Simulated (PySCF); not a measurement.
Members of the series GeXY, Y = methyl; each row names its spin state. Gas-phase values, no solvent. One relaxed conformer stands for each flexible species; it need not be the lowest. Strings in code marks are SMILES.

Quantity: adiabatic spin-state energy, in kcal/mol.

Case: `[CH3][Ge][NH2]`: multiplicity 3 minus multiplicity 1. The other species in the difference include `[CH3][Ge][NH2]` (neutral, multiplicity 1). Geometry of `[NH2][Ge][CH3]` (neutral, multiplicity 3, Å):

```xyz
8

C     -1.4440     0.1435    -0.1596
Ge     0.1562    -0.9452     0.4380
N      1.7561    -0.0129     0.1409
H     -1.3407     0.3421    -1.2248
H     -1.4548     1.0708     0.4101
H     -2.3423    -0.4365     0.0362
H      2.2802     0.2526     0.9658
H      2.3892    -0.4143    -0.5401
```

Question: Give the adiabatic spin-state energy at the level B3LYP-D3(BJ)/def2-TZVP (PySCF).

Answer: 46.0 kcal/mol.
